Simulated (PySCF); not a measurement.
SiH₂I₂, SMILES I[SiH2]I.

Coordinates come from a B3LYP-D3(BJ)/def2-SVP optimisation. The isomer is the one that the SMILES or the coordinates give; other isomers of the formula were not compared. The def2 effective core potentials stand for the cores of I; spin–orbit coupling is left out.

Calculation: M06-2X/def2-TZVPD in PySCF.

Gas-phase values at a fixed geometry.

Computed frontier levels, gap, dipole moment and polarisability:
| Quantity | Value |
|---|---|
| highest occupied level | -8.86 eV |
| lowest empty level | -1.00 eV |
| orbital gap | 7.85 eV |
| dipole moment | 0.221 e·Å |
| quadrupole, principal values (traceless, Buckingham form, about the centre of nuclear charge) | -1.60, -1.41, 3.01 D·Å |
| mean static polarisability | 97.8 bohr³ (14.49 Å³) |
| polarisability, principal values | 76.7, 88.3, 128.3 bohr³ |
